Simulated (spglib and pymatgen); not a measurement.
Simulated powder pattern, Fe Kα, λ = 1.93735 Å (kinematic, ideal powder, no thermal factors, no anomalous dispersion; the 14 strongest lines at most, above 1 %, up to 2θ = 90°):

```
2θ (°)  I/Imax (%)
------  ----------
26.50           12
30.92           31
35.85           23
41.16           73
45.13          100
48.05           21
54.57           23
54.99           21
55.71           21
64.42           10
67.40           15
73.78           22
75.63           11
81.17           14
```

Q: To which candidate does the pattern belong?
A. PrCu4Pd, P-6m2 (No. 187), a = b = 5.1249 Å, c = 4.1876 Å, α = β = 90.00°, γ = 120.00°
B. Pr(SiPd)2, I4/mmm (No. 139), a = b = 4.2417 Å, c = 9.9491 Å, α = β = γ = 90.00°
C. PrAlPd, P-62m (No. 189), a = b = 7.2689 Å, c = 4.2265 Å, α = β = 90.00°, γ = 120.00°
D. PrAsPd, P6₃/mmc (No. 194), a = b = 4.3760 Å, c = 7.9143 Å, α = β = 90.00°, γ = 120.00°

A: C, PrAlPd, P-62m (No. 189), a = b = 7.2689 Å, c = 4.2265 Å, α = β = 90.00°, γ = 120.00°

Other candidates: Pr(SiPd)2, DFT-relaxed, Materials Project mp-3278; PrCu4Pd, DFT-relaxed, Materials Project mp-1219996; PrAsPd, DFT-relaxed, Materials Project mp-1207199.

Structure: Materials Project mp-1080703, relaxed with DFT. By spglib and pymatgen, symprec 0.01 Å.
